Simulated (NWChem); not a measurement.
C$_{3}$H$_{4}$ClF; SMILES C(=C/Cl)(/C)F

Computed with NWChem. Medium grid unless said otherwise, to which SCAN and Minnesota functionals are sensitive. Structure relaxed at the B3LYP/6-31G* (spherical d) level. Hybrids' shares of exact exchange are those that their runs print; pure functionals count as 0. The functionals differ in more than this share.

```csv
row,share of exact exchange,highest occupied level (eV)
PBE/def2-SVP,0.00,-5.71
r2SCAN/def2-SVP,0.00,-6.04
TPSSh/def2-SVP,0.10,-6.35
B3LYP/def2-SVP,0.20,-6.74
PBE0/def2-SVP,0.25,-7.03
Hartree-Fock/def2-SVP,1.00,withheld
```

### Question
Fit a straight line of the last column on the one before it, predict the withheld value, and compare with the run.

### Answer

1. Means of the 5 shown rows: x = 0.110, y = -6.374. Slope Σ(x − x̄)(y − ȳ)/Σ(x − x̄)² = -0.2348/0.05200 = -4.515; intercept -5.877.
2. The shown rows scatter about the line by 0.107 (root mean square); the largest residual is +0.17, at PBE/def2-SVP.
3. At x = 1.00 (Hartree-Fock/def2-SVP; beyond the shown range) the line gives -10.39.
4. The run gives -9.86, +0.53 from the line, 5.0 times the scatter.
